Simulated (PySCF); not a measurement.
Gas-phase reaction: C₃H₄ (propyne) + 3 H → C₃H₇ (n-propyl)

Method: PySCF energies (xtb for GFN2) plus ideal-gas RRHO corrections (1 bar). The comparison is the NASA 1993 polynomial table, which mixes measured and estimated data. † marks an energy on the PBE0/def2-TZVP geometry and frequencies; other levels use their own. CCSD(T) freezes the core. 6-31G* has spherical d functions here. Open shells (unrestricted): H (multiplicity 2), C₃H₇ (n-propyl) (multiplicity 2); the rest are closed-shell singlets. GFN2 has no spin-polarisation term. B3LYP is the form with VWN-RPA correlation. CCSD(T) isn't extrapolated to the basis-set limit. The table's entry may be an old estimate for C₃H₇ (n-propyl) (not checked at source). Warning, point group unlike the PBE0 one: C₃H₇ (n-propyl) (GFN2-xTB).

| level | ΔH°(298 K), kJ |
|---|---|
| table | -738.0 |
| B3LYP/def2-TZVP† | … |
| BLYP/def2-TZVP† | -710.8 |
| CCSD(T)/def2-SVP† | -720.5 |
| GFN2-xTB | … |
| HF/6-31G* | … |
| HF/def2-TZVP† | -629.4 |
| M06-2X/def2-TZVP† | -729.6 |
| PBE/def2-SVP | -729.8 |
| PBE0/def2-TZVP | -745.2 |
| r2SCAN/def2-TZVP† | … |

Q: Complete the blanks.

A: 
- B3LYP/def2-TZVP†, ΔH°(298 K), kJ: -741.8
- GFN2-xTB, ΔH°(298 K), kJ: -814.7
- HF/6-31G*, ΔH°(298 K), kJ: -642.2
- r2SCAN/def2-TZVP†, ΔH°(298 K), kJ: -759.1
